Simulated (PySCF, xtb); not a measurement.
Bonds broken one at a time in the series SiH2(OH)-X. Isolated molecules, 0 K electronic values unless said otherwise. One relaxed conformer stands for each flexible species; it need not be the lowest. Strings in code marks are SMILES.

Quantity: homolytic bond dissociation enthalpy at 298 K (no spin–orbit term), in kcal/mol. Thermal and zero-point terms are GFN2-xTB rigid-rotor harmonic values (xtb).

Case: Si–Cl bond of `O[SiH2]Cl` (H–O–Si–Cl torsion 61°), giving `O[SiH2]` and `[Cl]`. Geometry of `O[SiH2]Cl` (neutral, multiplicity 1, Å):

```xyz
6

O      1.2586    -0.3300     0.1468
Si    -0.3592    -0.1263     0.0643
Cl    -0.8638     1.8660     0.0616
H      1.8021     0.0216    -0.5600
H     -0.9143    -0.7509     1.2787
H     -0.9281    -0.6915    -1.1808
```

Problem. What is the computed homolytic bond dissociation enthalpy at 298 K (no spin–orbit term) (B3LYP/6-311+G** // PBE0-D4/def2-TZVP (PySCF))?

Solution. 106.5 kcal/mol.
